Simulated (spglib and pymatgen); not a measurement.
An unreduced description of a crystal follows.

```
CELL_PARAMETERS angstrom
     -7.44406     0.00000     0.00000
      7.44406     0.00000     8.65783
     -7.44406     4.38425     8.65783
ATOMIC_POSITIONS crystal
  Cd 0.38945 0.63062 0.17231
  Cd 0.98281 0.00620 0.67231
  Cd 0.10723 0.63062 0.67231
  Cd 0.26503 0.00620 0.17231
  Eu 0.54043 0.38721 0.17231
  Eu 0.90283 0.24961 0.17231
  Eu 0.46943 0.38721 0.67231
  Eu 0.83183 0.24961 0.67231
  Pd 0.82083 0.94163 0.17231
  Pd 0.29787 0.94163 0.67231
  Pd 0.55143 0.69519 0.67231
  Pd 0.07439 0.69519 0.17231
```

Q: What is the symmetry of this crystal? Give space group, standard cell and sites.

A: Orthorhombic, point group mmm, Pearson symbol oP12; the primitive cell holds 12 atoms. Sites, in one of the equivalent choices of origin:

Space group Pnma (No. 62); a = 7.444 Å, b = 4.384 Å, c = 8.658 Å, α = β = γ = 90.00°

| atom | site | symmetry | x | y | z |
|---|---|---|---|---|---|
| Eu | 4c | .m. | 0.0355 | 0.2500 | 0.3188 |
| Cd | 4c | .m. | 0.1411 | 0.2500 | 0.9378 |
| Pd | 4c | .m. | 0.2385 | 0.7500 | 0.1268 |

Structure: Materials Project mp-11090, relaxed with DFT. (spglib and pymatgen; tolerance 0.01 Å.)
